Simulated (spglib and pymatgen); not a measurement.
# Ge(SbTe2)2 in R3m

Space group R3m, hexagonal axes (No. 160); a = b = 4.309 Å, c = 41.691 Å, α = β = 90.00°, γ = 120.00°

```csv
atom,site,symmetry,x,y,z
Ge,3a,3m,0.0000,0.0000,0.5705
Sb,3a,3m,0.0000,0.0000,0.4265
Sb,3a,3m,0.0000,0.0000,0.9980
Te,3a,3m,0.0000,0.0000,0.8698
Te,3a,3m,0.0000,0.0000,0.1342
Te,3a,3m,0.0000,0.0000,0.7114
Te,3a,3m,0.0000,0.0000,0.2897
```

Decompose the zone-centre vibrations into irreducible representations and say which are IR or Raman active.

Point group 3m, 7 atoms in the primitive cell, 21 modes. Γ = 7A1 + 7E. Acoustic: A1 + E. IR active: 6A1 + 6E. Raman active: 6A1 + 6E. Silent: none. (Labels as in phonopy's character tables, standard setting.)

The structure is the DFT-relaxed one (GGA, GGA+U or r2SCAN) of Materials Project entry mp-1224350. (spglib and pymatgen; tolerance 0.01 Å.)
